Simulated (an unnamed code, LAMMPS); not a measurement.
# Site preference of Al in place of Sc in glassy 75Sc2O3-25SiO2 (mol %) (72 atoms), part 2 of 3

At which site of glassy 75Sc2O3-25SiO2 (mol %) (72 atoms) does Al in place of Sc cost least, and what about the site decides it?

unnamed code; Kohn-Sham DFT, PBE, PAW (set soft_2), plane waves.

The cell: 24 Sc, 4 Si and 44 O. The quench rate of 5 K/ps far exceeds what a furnace or splat quench reaches. The network of bonds at the start is that of the classical potential that made the cell. Sampling is at Γ alone, for a cell whose shortest periodic width is 10 Å.

So far. Step 2 (Single point at the start): The r.m.s. force at the start is 0.90 eV/Å. Step 3 (Relaxation): The relaxation converged after 10 steps, 4.53 eV below its start, with a largest force component of 0.018 eV/Å.

## 4. Single point at the relaxed geometry

The electronic structure is read at the final geometry, in a run of its own.

File input.yaml:

```yaml
crystal:
  lattice:
    - [9.6476, 0.0, 0.0]
    - [0.0, 9.6476, 0.0]
    - [0.0, 0.0, 9.6476]
  atoms:
    - { symbol: Sc, position: [0.40499, 0.37622, 0.95772] }
    - { symbol: Sc, position: [0.03872, 0.84567, 0.96691] }
    - { symbol: Sc, position: [0.23514, 0.0149, 0.54464] }
    - { symbol: Sc, position: [0.64774, 0.9023, 0.09484] }
    - { symbol: Sc, position: [0.23623, 0.54955, 0.77687] }
    - { symbol: Sc, position: [0.9559, 0.95117, 0.34679] }
    [... 60 atom lines left out ...]
    - { symbol: O, position: [0.55829, 0.85757, 0.9009] }
    - { symbol: O, position: [0.16956, 0.04312, 0.31799] }
    - { symbol: O, position: [0.4197, 0.38575, 0.16916] }
    - { symbol: O, position: [0.34842, 0.86651, 0.44218] }
    - { symbol: O, position: [0.02805, 0.0442, 0.88416] }
    - { symbol: O, position: [0.24386, 0.88628, 0.02099] }
kpoints:
  mp_grid: { grid: [1, 1, 1] }
hamiltonian:
  xc: pbe
scf:
  occupations: { method: gaussian, width: 0.025 }
output:
  forces: true
  stress: true
  populations: true
  dos:
    method: { smearing: { sigma: 0.1 } }
    de: 0.1
    projected: { site_lists: { O: [O], Sc: [Sc], Si: [Si] } }
  eigenvalues: true
  write_density: true
  write_potential: true
  volumetric_format: npy
  elf: true
```

Started as:

```
$ dft run input.yaml --threads 4 --pin off --max-ram 8192MiB --backend cpu --events-out ev --progress --plain --runs-dir out
```

Numbers of over 12 decimals in the logs are rounded to 6 here.

Log:

```text
[...]
Crystal: 72 atoms, lattice volume = 897.962 Å³
Basis set: ecut = 420 eV, 17461 PW (Γ), exchange–correlation on 144×144×144 points (8 copies of the dense FFT grid, shifted against one another)
Bands: 344, of which v1, the nominal top of the filled ones, is band 272 counted from 1 (271 counted from 0)
Symmetry: 1 space group operations
[...]
k-points: 1
[...]
SCF iter   1: F=—  HF=-78897.384348 eV  |F-HF|=—  |Δ(HF+E_count)|=         —  Δρ=2.72e-3  dr2=5.57e-2  ethr=1.77e-3  ⟨swp⟩=5.0  Hψ=1294  notcnv=0  defer=33
[...]
SCF iter   9: F=-78897.387331 eV  HF=-78897.387331 eV  |F-HF|=3.50e-8  |Δ(HF+E_count)|=   1.52e-7  Δρ=2.78e-6  dr2=7.32e-8  ethr=1.84e-11  ⟨swp⟩=14.0  Hψ=2530  notcnv=0
SCF 1 converged in 9 iterations: F = -78897.387331 eV  dr2 = 7.32e-8
[...]
SCF converged after 9 iterations
Free energy (F): -78897.387331 eV
[...]
Internal energy: -78897.387331 eV  (E = F + TS)
E sigma→0 (E₀):  -78897.387331 eV
Fermi energy:    9.083960 eV
[...]
--- Forces (eV/Å), atoms counted from 1 ---
  atom   1  Sc     0.00741143     0.01594846     0.00046017
  atom   2  Sc    -0.00548440    -0.00646885    -0.00341554
  atom   3  Sc     0.00064132     0.00285130     0.00490568
  atom   4  Sc     0.00173543    -0.00251980    -0.00329909
  atom   5  Sc     0.00709902     0.00498521    -0.00058770
  atom   6  Sc    -0.01438559    -0.00071718     0.01194408
  atom   7  Sc     0.00200752     0.00551671     0.00643640
  atom   8  Sc    -0.00379263     0.00279059    -0.00992810
  atom   9  Sc    -0.00222616     0.00151596     0.00263649
  atom  10  Sc     0.00921743     0.00096418     0.00481922
  atom  11  Sc    -0.00253046     0.00141616     0.00336760
  atom  12  Sc    -0.00140675     0.00378162     0.00819650
  atom  13  Sc     0.00421060    -0.00147118     0.01150442
  atom  14  Sc    -0.00063342    -0.00194795    -0.01092924
[...]
atom  71  O      0.00405739     0.00069148    -0.00278277
  atom  72  O      0.00530809    -0.00465624     0.00668418
  max |Σ_I F_I| component: 6.67e-5 eV/Å
--- Stress (GPa, compression-positive) ---
       -2.037956       0.208386      -1.851341
        0.208386      -2.894690      -1.368795
       -1.851341      -1.368795      -1.711018
  P = ⅓ Tr σ = -2.2146 GPa (-22.146 kbar)
--- Band table (eV) ---
[...]
--- Löwdin populations: 72 sites ---
  site symbol       q [e]
     0     Sc      9.9051
     1     Sc      9.7988
     2     Sc      9.7907
[...]
71      O      6.7138
  spilling = 0.004611 (of n_electrons = 544.000000)
```

It took 8.3 s on 4 threads of AMD EPYC 9R14 (Zen 4), shared host; peak memory 1.4 GiB; 30 s of CPU time.

The run gave:

- free energy: -78897.3873 eV
- free energy per atom: -1095.7970 eV/atom
- SCF cycles: 9
- pressure: -2.215 GPa
- r.m.s. force component: 0.00498 eV/Å
- longest force: 0.01958 eV/Å
- Fermi energy: 9.084 eV
- gap (highest filled to lowest empty level): 3.545 eV
- spilling of the projection: 0.004611

Löwdin charges by element and coordination (they lack the spilled electrons, 0.035 e an atom on average):

| element | coordination | atoms | mean charge (e) | spread | least | most |
| --- | --- | --- | --- | --- | --- | --- |
| O | all | 44 | -0.748 | 0.0378 | -0.808 | -0.623 |
| O | 2 | 1 | -0.808 | 0 | -0.808 | -0.808 |
| O | 3 | 20 | -0.749 | 0.0484 | -0.801 | -0.623 |
| O | 4 | 23 | -0.745 | 0.0229 | -0.789 | -0.699 |
| Sc | all | 24 | 1.21 | 0.0549 | 1.09 | 1.29 |
| Sc | 5 | 7 | 1.20 | 0.0575 | 1.09 | 1.28 |
| Sc | 6 | 16 | 1.22 | 0.0489 | 1.14 | 1.29 |
| Sc | 7 | 1 | 1.12 | 0 | 1.12 | 1.12 |
| Si | all | 4 | 1.59 | 0.0128 | 1.57 | 1.61 |

Density of states as counts of states in windows of 1 eV (from the Fermi level), total and the larger projections:

| from (eV) | to (eV) | total | O p | Sc d |
| --- | --- | --- | --- | --- |
| -14 | -9 | 0.0 | 0.0 | 0.0 |
| -9 | -8 | 5.1 | 3.3 | 0.3 |
| -8 | -7 | 2.9 | 1.9 | 0.2 |
| -7 | -6 | 19.2 | 14.3 | 1.5 |
| -6 | -5 | 30.1 | 23.1 | 4.2 |
| -5 | -4 | 72.7 | 57.9 | 11.4 |
| -4 | -3 | 71.9 | 61.0 | 8.4 |
| -3 | -2 | 57.3 | 52.2 | 3.7 |
| -2 | -1 | 4.8 | 4.5 | 0.3 |
| -1 | 1 | 0.0 | 0.0 | 0.0 |
| 1 | 2 | 4.6 | 0.3 | 4.1 |
| 2 | 3 | 55.8 | 4.0 | 48.7 |

Between -26 and -14 eV lie 88 more states.

The stored curve holds about 352 of the 544 electrons; the rest, give or take the few that broadening carries across the Fermi level, lie in deeper levels below its range.

The levels nearest the highest filled one (over half full), pooled over k-points and spins:

| level less the highest filled one (eV) | occupation |
| --- | --- |
| -0.435 | 2 |
| -0.420 | 2 |
| -0.353 | 2 |
| -0.294 | 2 |
| -0.116 | 2 |
| 0 | 2 |
| 3.54 | 0 |
| 3.65 | 0 |
| 3.77 | 0 |
| 3.86 | 0 |
| 3.89 | 0 |
| 3.97 | 0 |

ELF in the bc plane at fractional x = 0.860, with atoms of Sc and Si and O within 0.2 Å of it. It is the smooth field of the valence electrons, not physical close to the nuclei.

Values, 13 rows by 16 columns, each cell a mean:
```
0.16 0.58 0.56 0.35 0.60 0.75 0.77 0.45 0.28 0.72 0.83 0.64 0.09 0.44 0.73 0.61
0.05 0.16 0.23 0.10 0.44 0.75 0.67 0.32 0.12 0.24 0.36 0.19 0.05 0.08 0.11 0.08
0.07 0.31 0.55 0.30 0.08 0.16 0.12 0.06 0.05 0.03 0.02 0.16 0.55 0.66 0.44 0.06
0.57 0.35 0.20 0.20 0.03 0.01 0.01 0.03 0.04 0.03 0.04 0.42 0.77 0.58 0.72 0.25
0.71 0.50 0.05 0.02 0.02 0.08 0.06 0.02 0.03 0.11 0.13 0.21 0.66 0.74 0.54 0.34
0.34 0.46 0.42 0.08 0.26 0.64 0.54 0.15 0.25 0.68 0.73 0.42 0.16 0.25 0.12 0.09
0.78 0.64 0.76 0.19 0.46 0.81 0.76 0.40 0.50 0.73 0.59 0.75 0.19 0.02 0.03 0.33
0.57 0.73 0.54 0.14 0.21 0.53 0.50 0.19 0.23 0.63 0.67 0.46 0.08 0.08 0.05 0.13
0.09 0.20 0.12 0.44 0.26 0.08 0.23 0.25 0.18 0.22 0.11 0.04 0.16 0.41 0.22 0.17
0.04 0.21 0.32 0.21 0.08 0.04 0.13 0.13 0.19 0.17 0.32 0.52 0.24 0.37 0.35 0.10
0.04 0.22 0.44 0.38 0.12 0.01 0.02 0.03 0.07 0.14 0.63 0.37 0.54 0.08 0.12 0.08
0.20 0.13 0.22 0.09 0.04 0.10 0.08 0.02 0.06 0.18 0.38 0.47 0.27 0.38 0.66 0.65
0.33 0.61 0.52 0.43 0.30 0.70 0.60 0.20 0.26 0.71 0.76 0.46 0.12 0.69 0.65 0.76
```
Columns run along b (9.6 Å), rows up along c (9.6 Å). Atoms in or near the plane, at fractional coordinates: Sc at (0.70, 0.18), Sc at (0.13, 0.00), Si at (0.49, 0.40), O at (0.91, 0.03), O at (0.83, 0.71), O at (0.63, 0.50), O at (0.08, 0.47).

Valence density in the bc plane at fractional x = 0.860, with atoms of Sc and Si and O within 0.2 Å of it. It is the smooth field of the valence electrons, not physical close to the nuclei.

Ten even steps from '_' (0.0 e/Å³) to '@' (7.1 e/Å³), each cell a mean:
```
__..++@@%%--____::++==..________::--::________..::::..
____..--::____..--##++..________....__________________
________________..--::________________________________
______________________________________________________
______________________________________________________
__________________________________________::--::______
::::..__________________________________..++@@**..____
++++::__________________________________..==##++..__::
----..____________________________________..::..____..
__..__________________________________________________
__....__________________________::--::________________
..--++--__________....________::##@@++..______________
..**%%++..______..::::..______::**##==..______________
..--==--..________....________..::::..________________
____..________________________________________________
__________....________________________________________
______________________________________________________
____________________________________....______________
__________________________________::**##==____________
__________________________________==@@@@**..__________
__________________________________::****--____________
____________________________________....______......__
____::====..______________________..__________::****::
__..**@@%%--______....__________::--::________--####::
```
Columns run along b (9.6 Å), rows up along c (9.6 Å). Atoms in or near the plane, at fractional coordinates: Sc at (0.70, 0.18), Sc at (0.13, 0.00), Si at (0.49, 0.40), O at (0.91, 0.03), O at (0.83, 0.71), O at (0.63, 0.50), O at (0.08, 0.47).

The highest filled and lowest empty levels differ by 3.54 eV (at Γ alone); a semilocal functional tends to put such gaps too low. In a disordered cell it changes from sample to sample, and tail or defect levels can set it. Mean Löwdin charges: O -0.75, Sc +1.21, Si +1.59 e (they miss 0.46 % of the electrons, so they add up to more than the cell's charge). The largest share in the top eV of filled states is O p (93 % of the projected weight), and in the lowest eV of empty states Sc d (89 % of the projected weight).

(Continued in part 3 of 3.)

[Logs are printed without paths, hosts, clocks, repeated set-up lines and the standing remarks that a program may print on its own settings, such as how far it seeks lower states.]

[Hosts, paths, dates, database ids (printed as entryN), source tags and the programs' standing remarks are cut or masked in the printed files.]
